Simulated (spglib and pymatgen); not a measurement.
## Ba3Ho2Cu2PtO10 structure problem

```
Ba3Ho2Cu2PtO10
1.0
    6.29329    -2.92902     0.00000
    6.29329     2.92902     0.00000
   -2.01276     0.00000     7.20987
Ba Ho Cu Pt O
3 2 2 1 10
Cartesian
  9.73345   0.00000   3.33096
  0.84036   0.00000   3.87891
  0.00000   0.00000   0.00000
  3.66394   0.00000   0.90628
  6.90987   0.00000   6.30359
  7.02579   0.00000   1.43837
  3.54802   0.00000   5.77150
  5.28690   0.00000   3.60494
  5.49963   1.28935   2.02237
  5.07418  -1.28935   5.18750
  5.07418   1.28935   5.18750
  5.49963  -1.28935   2.02237
  2.21493   1.34325   6.30864
  8.35888  -1.34325   0.90123
  8.35888   1.34325   0.90123
  2.21493  -1.34325   6.30864
  3.28563   0.00000   3.23074
  7.28818   0.00000   3.97913
```

Question: Give the reciprocal lattice vectors (with 2π) and the volume of the Brillouin zone.

Answer: rows in 1/Å:
```
 0.4992  -1.0726   0.1394
 0.4992   1.0726   0.1394
 0.0000   0.0000   0.8715
```

Zone volume 0.9332 Å⁻³.

Question: Reduce the Γ-centred 6×6×6 Monkhorst–Pack mesh by symmetry and time reversal: how many points are left?

Answer: 68 of 216.

Structure: Materials Project mp-558231, relaxed with DFT. Analysis: spglib and pymatgen, 0.01 Å.
